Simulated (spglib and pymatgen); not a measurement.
Film: K2MgCl4, I4/mmm (No. 139), a = b = 4.9284 Å, c = 15.6187 Å, α = β = γ = 90.00°.

Substrate: InP, F-43m (No. 216), a = b = c = 5.9039 Å, α = β = γ = 90.00°; face (111).

Problem. How well do low-index faces of K2MgCl4 match InP (111)? Give a small common cell within about 3 % in length and 1 % in angle.

Solution. One answer among several that fit: lattice matching after Zur and McGill, cells up to 250 Å², about 3 % in length and 1 % in angle, strain as put on the film; geometry alone, chemistry at the interface ignored.

```
film face  film meshes  substrate meshes  area (Å²)  side 1 (Å)  side 2 (Å)  angle (°)  strain 1 (%)  strain 2 (%)
---------  -----------  ----------------  ---------  ----------  ----------  ---------  ------------  ------------
(001)             none                 –          –           –           –          –             –             –
(100)             none                 –          –           –           –          –             –             –
(110)             none                 –          –           –           –          –             –             –
(101)                3                 8      120.7        8.35       15.05       73.9          -2.4          +1.8
```

InP: The structure is the DFT-relaxed one (GGA, GGA+U or r2SCAN) of Materials Project entry mp-20351.

Structure: Materials Project mp-27207, relaxed with DFT. Worked out with spglib and pymatgen to 0.01 Å.
